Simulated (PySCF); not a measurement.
Gas-phase reaction: 2 InCl2 + C4H8 (cyclic) → 2 InHCl2 + C4H6 (butadiene)

Computed with PySCF (xtb for GFN2) and rigid-rotor harmonic-oscillator thermochemistry at 1 bar. † marks an energy on the PBE0/def2-TZVP geometry and frequencies; other levels use their own. MP2 and CCSD(T) freeze the core. Open shells (unrestricted): InCl2 (multiplicity 2); the rest are closed-shell singlets. GFN2 has no spin-polarisation term. B3LYP is the form with VWN-RPA correlation. In: scalar-relativistic def2 core potential, no spin-orbit coupling. InCl2, InHCl2: computed as isolated molecules; such fragments, hydroxides, amides, oligomers or adducts are transient or little studied in the gas. MP2 isn't extrapolated to the basis-set limit; its ΔH°(298 K) is -21.9 kJ in def2-SVP and -39.3 kJ in def2-TZVPP. CCSD(T) isn't extrapolated to the basis-set limit. The harmonic model lacks anharmonicity and excited electronic states, which grow with temperature; levels with a mode under 35 cm⁻¹ are left out. Internal rotation in C4H6 (butadiene) is treated as a harmonic vibration of one conformer, which makes the entropy rough. Soft modes under 120 cm⁻¹ make the harmonic entropy rough for InCl2, InHCl2.

```tsv
level	ΔE electronic, kJ	ΔH°(298 K), kJ	ΔS°(298 K), J/K	ΔG°(800 K), kJ
B3LYP/def2-TZVP†	-5	-35	12	-52
CCSD(T)/def2-SVP†	-6	-36	12	-53
GFN2-xTB	177	139	3	128
M06-2X/def2-TZVP†	17	-13	12	-30
MP2/def2-SVP†	8	-22	12	-39
MP2/def2-TZVPP†	-9	-39	12	-56
PBE/def2-TZVP†	17	-13	12	-30
PBE0/def2-QZVP†	20	-9	12	-26
PBE0/def2-TZVP	22	-8	12	-25
ωB97X-V/def2-TZVP†	-7	-36	12	-53
```
ΔH° is lowest at MP2/def2-TZVPP† and highest at GFN2-xTB. No reference value is set beside these.
